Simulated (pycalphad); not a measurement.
Source of the numbers: pycalphad with the COST 507 light-alloy database (1999); pressure 1 atm. The database dates from 1999; later assessments differ in places, in temperatures and in the compounds included. Amounts are mole fractions of atoms.

Give the equilibrium state of Al-52.82Zn (wt.%) at 770 K.


```
T = 770.00 K, P = 101325 Pa, N = 1 mol of atoms
G = -33427 J/mol, H = 17792 J/mol, S = 66.52 J/(mol K)  (SER reference)
chemical potentials (J/mol): Al -29508, Zn -41912
phase             fraction      x(Al)      x(Zn)
FCC_A1              0.7334     0.7772     0.2228
LIQUID              0.2666     0.4276     0.5724
```

Give the equilibrium state of Al-52.82Zn (wt.%) at 410 K.


```
T = 410.00 K, P = 101325 Pa, N = 1 mol of atoms
G = -13865 J/mol, H = 3131 J/mol, S = 41.45 J/(mol K)  (SER reference)
chemical potentials (J/mol): Al -12159, Zn -17558
phase             fraction      x(Al)      x(Zn)
FCC_A1              0.7037     0.9709     0.0291
HCP_ZN              0.2963     0.0024     0.9976
```

FCC_A1 is fcc; HCP_ZN is hcp (Zn).
